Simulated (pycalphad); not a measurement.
An equivalent pycalphad script:

```python
from pycalphad import Database, equilibrium, calculate, variables as v
import numpy as np
db = Database('COST507.tdb')
comps = ['MG', 'CU', 'ZN', 'VA']
phases = ['BCC_B2', 'CUMG2', 'CUZN_GAMMA', 'FCC_A1', 'HCP_A3', 'HCP_ZN', 'LAVES_C14', 'LAVES_C15', 'LAVES_C36', 'LIQUID', 'MG2ZN11', 'MG2ZN3', 'MG7ZN3', 'MGZN', 'MGZN2']
eq = equilibrium(db, comps, phases, {v.X('CU'): 0.0036, v.X('ZN'): 0.0035, v.T: np.arange(1050, 349, -25), v.P: 101325, v.N: 1}, output=['HM', 'SM'])
```

Computed with pycalphad from the COST 507 light-alloy database (1999), at 1 atm. These are 1990s assessments: newer ones move some temperatures and phases. Phase fractions are per mole of atoms. Kinetics are ignored, which matters at the lower temperatures.

Results at three of the temperatures:

```
T = 1000.00 K, P = 101325 Pa, N = 1 mol of atoms
G = -47654 J/mol, H = 28700 J/mol, S = 76.35 J/(mol K)  (SER reference)
chemical potentials (J/mol): Mg -47172, Cu -113649, Zn -116529
phase             fraction      x(Mg)      x(Cu)      x(Zn)
LIQUID              1.0000     0.9929     0.0036     0.0035
```

```
T = 950.00 K, P = 101325 Pa, N = 1 mol of atoms
G = -43880 J/mol, H = 26983 J/mol, S = 74.59 J/(mol K)  (SER reference)
chemical potentials (J/mol): Mg -43414, Cu -107845, Zn -110400
phase             fraction      x(Mg)      x(Cu)      x(Zn)
LIQUID              1.0000     0.9929     0.0036     0.0035
```

```
T = 875.00 K, P = 101325 Pa, N = 1 mol of atoms
G = -38676 J/mol, H = 16886 J/mol, S = 63.50 J/(mol K)  (SER reference)
chemical potentials (J/mol): Mg -38345, Cu -81880, Zn -87895
phase             fraction      x(Mg)      x(Cu)      x(Zn)
HCP_A3              0.9046     0.9983   0.000151     0.0016
LIQUID              0.0954     0.9421     0.0363     0.0216
```

Changes of the phase set, refined by bisection:

```
T (K)             phases above                phases below
-----  -----------------------  --------------------------
917.3                   LIQUID             HCP_A3 + LIQUID
735.7          HCP_A3 + LIQUID     CUMG2 + HCP_A3 + LIQUID
727.2  CUMG2 + HCP_A3 + LIQUID              CUMG2 + HCP_A3
633.3           CUMG2 + HCP_A3  CUMG2 + HCP_A3 + LAVES_C15
```

Database names, with the compositions (at.%) that they take in these runs: CUMG2: Mg 67 Cu 33; LAVES_C15: Zn 33-36 Mg 33 Cu 30-33. HCP_A3 is hcp.
